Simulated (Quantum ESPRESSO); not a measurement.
Tl$_{2}$TeCl$_{6}$, space group Fm-3m (No. 225):

```yaml
crystal:
  lattice:
    - [0.00000, 5.06673, 5.06673]
    - [5.06673, 0.00000, 5.06673]
    - [5.06673, 5.06673, 0.00000]
  atoms:
    - { symbol: Tl, position: [0.25000, 0.25000, 0.25000] }
    - { symbol: Tl, position: [0.75000, 0.75000, 0.75000] }
    - { symbol: Te, position: [0.00000, 0.00000, 0.00000] }
    - { symbol: Cl, position: [0.74910, 0.25090, 0.74910] }
    - { symbol: Cl, position: [0.25090, 0.74910, 0.25090] }
    - { symbol: Cl, position: [0.74910, 0.25090, 0.25090] }
    - { symbol: Cl, position: [0.25090, 0.74910, 0.74910] }
    - { symbol: Cl, position: [0.74910, 0.74910, 0.25090] }
    - { symbol: Cl, position: [0.25090, 0.25090, 0.74910] }
```
The geometry is a computed Materials Project entry, not a measured one. It is Tl2TeCl6 in Fm-3m; whether this form has been observed was not checked. Stability against distortions was not tested. Forces on the atoms reach 0.17 eV/Å at this level.

```
site  Wyckoff letter  site symmetry
----  --------------  -------------
Tl                 c           -43m
Te                 a           m-3m
Cl                 e            4mm
```

Cores are frozen. Against all-electron runs on small test molecules, this scheme's |Vzz| missed by −3 to −9 % on Cl.

Where does symmetry force the field gradient to vanish or to be axial, and what does a PBE PAW density (pw.x of a modified build of Quantum ESPRESSO, JTH datasets) with the all-electron reconstruction of Petrilli and co-workers give?


```json
[
 {"site": "Tl", "by symmetry": "vanishes (cubic site)", "Vzz (a.u.)": "0", "η_Q": "–"},
 {"site": "Te", "by symmetry": "vanishes (cubic site)", "Vzz (a.u.)": "0", "η_Q": "–"},
 {"site": "Cl", "by symmetry": "axial, η = 0 (an axis of order 3 or more)", "Vzz (a.u.)": "1.510", "η_Q": "0.00"}
]
```
